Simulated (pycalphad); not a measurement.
All values are pycalphad results on the COST 507 light-alloy database (1999) (1 atm), not direct measurements. The database dates from 1999; later assessments differ in places, in temperatures and in the compounds included. Amounts are mole fractions of atoms.

**Question.** Give the equilibrium state of Zn-48.9Al (at.%) at 700 K.

**Answer.** FCC_A1, fraction 0.967, with 49.8 Al at.%; LIQUID, fraction 0.033, with 21.2 Al at.%.

**Question.** Give the equilibrium state of Zn-48.9Al (at.%) at 450 K.

**Answer.** FCC_A1, fraction 0.510, with 95.4 Al at.%; HCP_ZN, fraction 0.490, with 0.46 Al at.%.

FCC_A1 is fcc; HCP_ZN is hcp (Zn).
